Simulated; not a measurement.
Planning a run of the program on ZnSnN2 (Pna2_1). The input:

```yaml
crystal:
  lattice:
    - [5.8542731, 0.0, 0.0]
    - [0.0, 6.7374542, 0.0]
    - [0.0, 0.0, 5.48058331]
  atoms:
    - { symbol: Zn, position: [0.58306262, 0.87494525, 0.99881237] }
    - { symbol: Zn, position: [0.41693738, 0.12505475, 0.49881237] }
    - { symbol: Zn, position: [0.91693738, 0.37494525, 0.49881237] }
    - { symbol: Zn, position: [0.08306262, 0.62505475, 0.99881237] }
    - { symbol: Sn, position: [0.58840042, 0.37506264, 0.9992746] }
    - { symbol: Sn, position: [0.41159958, 0.62493736, 0.4992746] }
    - { symbol: Sn, position: [0.91159958, 0.87506264, 0.4992746] }
    - { symbol: Sn, position: [0.08840042, 0.12493736, 0.9992746] }
    - { symbol: "N", position: [0.58239595, 0.37436694, 0.37835473] }
    - { symbol: "N", position: [0.41760405, 0.62563306, 0.87835473] }
    - { symbol: "N", position: [0.91760405, 0.87436694, 0.87835473] }
    - { symbol: "N", position: [0.08239595, 0.12563306, 0.37835473] }
    - { symbol: "N", position: [0.57971582, 0.87578583, 0.37355931] }
    - { symbol: "N", position: [0.42028418, 0.12421417, 0.87355931] }
    - { symbol: "N", position: [0.92028418, 0.37578583, 0.87355931] }
    - { symbol: "N", position: [0.07971582, 0.62421417, 0.37355931] }
kpoints:
  mp_grid: { grid: [2, 2, 4] }
hamiltonian:
  xc: pbe
  pseudopotentials: { kind: paw, paw: { folder: soft_1 } }
scf:
  occupations: { method: fixed }
gw:
  n_empty_bands: 351
  ecut_chi: 40
  qp_bands: [v1, c1]
  qp_kpoints: []
  bse:
    transition_bands: [v24, c8]
    qp_source: scissors
    spin: singlet
    broadening: 0.15
    e_max: 7
    de: 0.05
    n_excitons: 12
    scissors: 0.571
```

```sh
dft run input.yaml --threads 2 --pin off --max-ram 92160MiB --backend cuda --events-out ev --progress --plain --runs-dir out --devices 1 --max-vram 13GiB
```

Question: Estimate wall time and host memory on 1 × NVIDIA H100 80GB HBM3 (shared by 6 runs) with 2 threads of AMD EPYC 7R13 (Zen 3), shared host.

It took 30 s; on shared hardware allow 15 s to 60 s. Peak host memory was 2.0 GiB. The sizes that set the cost: 4231 plane waves a state, 12 irreducible k points, 423 bands summed, 129 plane waves in the screening, 3072 rows in the electron-hole matrix and 11 SCF cycles.

The kernel grows as the square of the matrix size, and full diagonalisation as its cube.

[Paths, hosts, dates, memory and timing lines, banners, echoed tables and standing remarks are left out of the program output.]

[Logs are printed without paths, hosts, clocks, repeated set-up lines and the standing remarks that a program may print on its own settings, such as how far it seeks lower states.]

[Runs of the session that timed out or met a known fault of the program may be left out.]

[Cells called generated may have been cut or substituted from an entry of the Crystallography Open Database or the Materials Project.]

[Hosts, paths, dates, database ids (printed as entryN), source tags and the programs' standing remarks are cut or masked in the printed files.]
